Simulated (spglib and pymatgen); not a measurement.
Space group C2/m (No. 12); a = 18.9510 Å, b = 3.6639 Å, c = 9.3649 Å, α = 90.00°, β = 104.47°, γ = 90.00°

```
atom  site  symmetry       x       y       z
----  ----  --------  ------  ------  ------
Cs      2d       2/m  0.0000  0.5000  0.5000
Ti      2a       2/m  0.0000  0.0000  0.0000
Ti      4i         m  0.1632  0.5000  0.0003
Ti      4i         m  0.2924  0.0000  0.6502
Se      4i         m  0.0748  0.5000  0.1666
Se      4i         m  0.0903  0.0000  0.8341
Se      4i         m  0.1633  0.0000  0.4959
Se      4i         m  0.2438  0.0000  0.1688
```

Task: Do the factor-group analysis of the Γ-point phonons.

Result: Point group 2/m, 14 atoms in the primitive cell, 42 modes. Γ = 12Ag + 6Bg + 8Au + 16Bu. Acoustic: Au + 2Bu. IR active: 7Au + 14Bu. Raman active: 12Ag + 6Bg. Silent: none. (Labels as in phonopy's character tables, standard setting.)

The structure is the DFT-relaxed one (GGA, GGA+U or r2SCAN) of Materials Project entry mp-1105859. (spglib and pymatgen; tolerance 0.01 Å.)
